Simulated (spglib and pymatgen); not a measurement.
This cell was written in a non-standard basis with a shifted origin.

```
K3Ta2Cu3Se8
1.0
   -7.25621     9.17320     4.62033
   -3.00561     8.84722     8.41668
   -6.80696    32.39018    10.40264
Cu K Se Ta
6 6 16 4
Cartesian
-12.99932  35.22745  15.46006
 -8.46040  29.62431  14.18870
 -5.32556  13.44982   8.74745
 -9.25298  28.00425  10.59288
 -2.60826   9.87976   5.39848
 -6.06628  11.82579   5.19795
 -9.57083  33.61350  13.70247
 -8.75404  15.06376  10.50504
-11.64001  26.45483  14.71443
-12.56592  40.53372  17.30508
 -6.68486  22.22243   9.49308
 -4.03153  15.32842   5.58525
 -7.48492  18.98671   9.51448
 -2.55465   4.50436   2.75074
 -3.70193  11.91116   4.56915
-11.91539  33.16025  16.21396
-10.83995  29.69055  14.69303
 -8.16064  25.94061  11.31793
 -6.43880  11.58767   7.60572
-11.88607  37.08960  16.60179
-10.08445  18.77079  12.45972
-14.67609  40.70178  19.95255
 -3.64878   7.97548   4.25496
 -5.50841  26.15249   8.41976
 -4.36112  18.74569   6.60135
-10.16423  22.73665  12.88959
 -6.40949  15.51702   7.99355
 -8.24043  29.90647  11.74779
 -7.46945  13.66161   6.86913
 -7.72568  18.84155  11.89257
-10.85542  35.01565  17.33838
-10.59919  29.83571  12.31494
```

Reduce this cell to its standard setting and name the space group.

Monoclinic, point group 2/m, Pearson symbol mS64; the primitive cell holds 32 atoms. Sites, in one of the equivalent choices of origin:

Space group C2/c (No. 15); a = 24.495 Å, b = 5.708 Å, c = 15.012 Å, α = γ = 90.00°, β = 120.96°

```csv
atom,site,symmetry,x,y,z
K,8f,1,0.3073,0.0402,0.4047
K,4a,-1,0.0000,0.0000,0.0000
Ta,8f,1,0.1244,0.2822,0.2784
Cu,4e,2,0.0000,0.2755,0.2500
Cu,8f,1,0.3775,0.2816,0.2206
Se,8f,1,0.0911,0.0412,0.3755
Se,8f,1,0.0354,0.5231,0.1564
Se,8f,1,0.1567,0.0315,0.1841
Se,8f,1,0.2882,0.0293,0.1075
```

Coordinates from mp-1200105 of the Materials Project (computed, not measured). Worked out with spglib and pymatgen to 0.01 Å.
